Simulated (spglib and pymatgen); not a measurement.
**Tm(SiRh)₂: one structure**

A powder of Tm(SiRh)₂ is tetragonal.

Simulated powder pattern, Mo Kα, λ = 0.71073 Å (kinematic, ideal powder, no thermal factors, no anomalous dispersion; the 18 strongest lines at most, above 1 %, up to 2θ = 45°):

| 2θ (°) | I/Imax (%) |
|---|---|
| 10.96 | 29 |
| 16.04 | 32 |
| 16.55 | 18 |
| 16.59 | 100 |
| 20.38 | 37 |
| 23.12 | 13 |
| 23.19 | 9.5 |
| 26.04 | 17 |
| 26.36 | 19 |
| 28.89 | 19 |
| 28.97 | 13 |
| 31.01 | 11 |
| 33.55 | 9.1 |
| 33.57 | 25 |
| 39.48 | 9.6 |
| 41.38 | 12 |
| 44.77 | 5.1 |
| 44.83 | 6.2 |

**Question.** What lattice and cell parameters give these lines?

**Answer.** Centring I, a = b = 4.018 Å, c = 9.879 Å, α = β = γ = 90.00°. Lines: 10.96° (101), 16.04° (103), 16.55° (004), 16.59° (112), 20.38° (200), 23.12° (105), 23.19° (211), 26.04° (213), 26.36° (204), 28.89° (116), 28.97° (220), 31.01° (215), 33.55° (224), 33.57° (312), 39.48° (208), 41.38° (316), 44.77° (1 1 10), 44.83° (228). The structure behind the pattern has space group I4/mmm (No. 139); the lines alone need not fix it.

The structure is the DFT-relaxed one (GGA, GGA+U or r2SCAN) of Materials Project entry mp-8528. (spglib and pymatgen; tolerance 0.01 Å.)
